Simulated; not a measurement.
Reaction (SMILES): [CH2]C1CCCC1 → [CH2]C(=C)CCC
Structures are relaxed separately at B3LYP-D3(BJ)/def2-TZVP, one conformer each, not searched for the lowest. Markedly spin-contaminated UHF reference, which strains HF, MP2 and, less, CCSD(T): [CH2]C(=C)CCC.

Wanted: isomerisation energy (electronic energy difference), in kcal/mol. Correlated levels leave the core frozen unless marked. UHF or UKS for open shells. No spin-orbit coupling. Non-relativistic. 

```
level                          program  isomerisation energy (kcal/mol)
----------------------  --------------  -------------------------------
HF/cc-pVTZ                     unnamed                             -6.0
PBE/def2-TZVPD                 unnamed                             -1.1
BLYP-D3(BJ)/def2-TZVPD  unnamed + dftd3                             -6.9
B3LYP/def2-TZVPD               unnamed                             -5.0
PBE0/STO-3G                    unnamed                             24.4
PBE0/6-31G*                    unnamed                              3.9
PBE0/def2-SVP                  unnamed                              3.5
BHLYP-D4/def2-TZVPD    unnamed + dftd4                             -1.8
r2SCAN0/def2-TZVPD             unnamed                              0.8
wB97M-V/def2-TZVPD             unnamed                              0.7
MP2/cc-pVTZ                    unnamed                              7.9
MP2/cc-pwCVTZ                  unnamed                              7.7
RI-MP2/cc-pVTZ                 unnamed                              7.9
SCS-MP2/6-31G*                 unnamed                              8.4
SCS-MP2/cc-pVDZ                unnamed                              7.9
SCS-MP2/cc-pVTZ                unnamed                              6.9
CCSD/6-31G*                    unnamed                              2.0
CCSD/cc-pVTZ                   unnamed                              0.8
CCSD(T)/cc-pVDZ                unnamed                              1.6
CCSD(T)/cc-pwCVTZ              unnamed                              0.5
```
